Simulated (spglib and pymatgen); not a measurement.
Na2CrO4: a form to analyse

```cif
data_Cr4Na8O16
_chemical_formula_sum 'Na8 Cr4 O16'
_space_group_name_H-M_alt 'Cmcm'
_space_group_IT_number 63
_space_group_name_Hall '-C 2c 2'
_cell_length_a 5.82233
_cell_length_b 9.12330
_cell_length_c 7.07401
_cell_angle_alpha 90.000
_cell_angle_beta 90.000
_cell_angle_gamma 90.000
loop_
_atom_site_label
_atom_site_type_symbol
_atom_site_symmetry_multiplicity
_atom_site_Wyckoff_symbol
_atom_site_fract_x
_atom_site_fract_y
_atom_site_fract_z
_atom_site_occupancy
Na1 Na 4 c 0.00000 0.18606 0.75000 1
Na2 Na 4 b 0.00000 0.50000 0.00000 1
Cr1 Cr 4 c 0.00000 0.14580 0.25000 1
O1 O 8 f 0.00000 0.25024 0.06180 1
O2 O 8 g 0.23111 0.03971 0.25000 1
```

Treat the ions as point charges Na +1, Cr +6, O -2: what are the Madelung potentials and the lattice sum per formula unit?

Ewald energy -313.64 eV per Na2CrO4 (-30262 kJ/mol). Potentials: Na (4c) -11.62 V, Na (4b) -16.27 V, Cr (4c) -61.99 V, O (8f) 28.49 V, O (8g) 28.37 V (zero of potential: the cell average). This is the point-charge term alone, without repulsion, polarisation or covalency.

Structure: Materials Project mp-18779, relaxed with DFT. By spglib and pymatgen, symprec 0.01 Å.
